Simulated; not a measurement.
DFT, PBE, plane waves, the program's default PAW files: K2SnS3 (from the phase in space group 2, mp-1120733) (S6K4Sn2), 12 atoms. Basis and mesh were picked for this test and aren't claimed converged.

```json
{
 "cell": "6.77, 7.49, 8.26 Å; 75.6, 73.1, 66.9°",
 "task": "single point",
 "k mesh": "4×4×4",
 "hamiltonian.xc": "pbe",
 "kind_of_files": "paw",
 "scf.occupations.method": "fermi_dirac",
 "scf.occupations.width": "0.05 eV",
 "output.forces": "true",
 "binding of workers (--pin)": "off",
 "k-point pools (--kpoint-pools)": "1",
 "memory maximum (--max-ram)": "8GiB",
 "accuracy": "medium (default)",
 "basis.precision": "auto (default)",
 "basis.xc_grid": "2 (default)",
 "scf.eigensolver.kind": "auto (default)",
 "scf.mixing.algorithm": "auto (default)",
 "scf.mixing.preconditioner": "auto (default)",
 "scf.convergence.dr2_threshold": "3.64216e-07 (default)",
 "scf.lower_state_search": "light (default)",
 "k-points after symmetry": "36",
 "bands_at_the_start": "62",
 "electrons": "100",
 "plane waves at Γ": "7123",
 "cutoff (eV)": "420",
 "FFT grid": "48×54×60",
 "symmetry_operations": "2"
}
```

One run each. The counts of a restarted run leave out the earlier run.

All on 4 threads. Base settings, kept where nothing else is said: earlier_run = none (default) (scf.initial_density.chi_scale, scf.initial_density.normalization, checkpoint.read, checkpoint.density_extrapolation, kpoints.initial_grid not set). The settings tried:
- checkpoint.read = first.ck, earlier_run = first_atom_moved_ang=0.03 orbitals_saved=false
- scf.initial_density.chi_scale = 0.1
- checkpoint.read = first.ck, earlier_run = first_atom_moved_ang=0.1 orbitals_saved=false, checkpoint.density_extrapolation = none
- scf.initial_density.chi_scale = 0, scf.initial_density.normalization = cell
- checkpoint.read = first.ck, earlier_run = first_atom_moved_ang=0.03 orbitals_saved=true, checkpoint.density_extrapolation = none
- the base settings
- kpoints.initial_grid = auto
- checkpoint.read = first.ck, earlier_run = first_atom_moved_ang=0 orbitals_saved=false kpoints.mp_grid.grid=2×2×2
- checkpoint.read = first.ck, earlier_run = first_atom_moved_ang=0 orbitals_saved=false hamiltonian.xc=lda
- checkpoint.read = first.ck, earlier_run = first_atom_moved_ang=0.1 orbitals_saved=false
- checkpoint.read = first.ck, earlier_run = first_atom_moved_ang=0 orbitals_saved=true scf.convergence.dr2_threshold=0.001
- checkpoint.read = first.ck, earlier_run = first_atom_moved_ang=0.3 orbitals_saved=false
- checkpoint.read = first.ck, earlier_run = first_atom_moved_ang=0 orbitals_saved=false scf.convergence.dr2_threshold=0.001
- checkpoint.read = first.ck, earlier_run = first_atom_moved_ang=0.1 orbitals_saved=false, checkpoint.density_extrapolation = follow_atoms

Q: Name the extremes by SCF iterations (all cycles of the run, searches included): fewest, most, and any that don't converge.

A: Fewest SCF iterations (all cycles of the run, searches included), with those close behind: checkpoint.read = first.ck, earlier_run = first_atom_moved_ang=0 orbitals_saved=true scf.convergence.dr2_threshold=0.001 (2); checkpoint.read = first.ck, earlier_run = first_atom_moved_ang=0 orbitals_saved=false scf.convergence.dr2_threshold=0.001 (3); checkpoint.read = first.ck, earlier_run = first_atom_moved_ang=0.03 orbitals_saved=false (5); checkpoint.read = first.ck, earlier_run = first_atom_moved_ang=0 orbitals_saved=false kpoints.mp_grid.grid=2×2×2 (5). Most among those that reach the base run's result: kpoints.initial_grid = auto (11); scf.initial_density.chi_scale = 0, scf.initial_density.normalization = cell (9); scf.initial_density.chi_scale = 0.1 (9); checkpoint.read = first.ck, earlier_run = first_atom_moved_ang=0 orbitals_saved=false hamiltonian.xc=lda (8); checkpoint.read = first.ck, earlier_run = first_atom_moved_ang=0.1 orbitals_saved=false, checkpoint.density_extrapolation = none (8). All converged.

| setting | SCF iterations (all cycles of the run, searches included) | applications of H to a band | end |
|---|---|---|---|
| checkpoint.read = first.ck, earlier_run = first_atom_moved_ang=0 orbitals_saved=true scf.convergence.dr2_threshold=0.001 | 2 | 14990 | converged |
| checkpoint.read = first.ck, earlier_run = first_atom_moved_ang=0 orbitals_saved=false scf.convergence.dr2_threshold=0.001 | 3 | 33887 | converged |
| checkpoint.read = first.ck, earlier_run = first_atom_moved_ang=0.03 orbitals_saved=false | 5 | 33236 | converged |
| checkpoint.read = first.ck, earlier_run = first_atom_moved_ang=0 orbitals_saved=false kpoints.mp_grid.grid=2×2×2 | 5 | 33494 | converged |
| the base settings | 6 | 32869 | converged |
| checkpoint.read = first.ck, earlier_run = first_atom_moved_ang=0.1 orbitals_saved=false | 6 | 35688 | converged |
| checkpoint.read = first.ck, earlier_run = first_atom_moved_ang=0.1 orbitals_saved=false, checkpoint.density_extrapolation = follow_atoms | 6 | 35688 | converged |
| checkpoint.read = first.ck, earlier_run = first_atom_moved_ang=0.3 orbitals_saved=false | 7 | 37477 | converged |
| checkpoint.read = first.ck, earlier_run = first_atom_moved_ang=0.03 orbitals_saved=true, checkpoint.density_extrapolation = none | 7 | 32927 | converged |
| checkpoint.read = first.ck, earlier_run = first_atom_moved_ang=0.1 orbitals_saved=false, checkpoint.density_extrapolation = none | 8 | 41698 | converged |
| checkpoint.read = first.ck, earlier_run = first_atom_moved_ang=0 orbitals_saved=false hamiltonian.xc=lda | 8 | 41084 | converged |
| scf.initial_density.chi_scale = 0.1 | 9 | 47937 | converged |
| scf.initial_density.chi_scale = 0, scf.initial_density.normalization = cell | 9 | 42394 | converged |
| kpoints.initial_grid = auto | 11 | 39004 | converged |

Keys are those of the program.
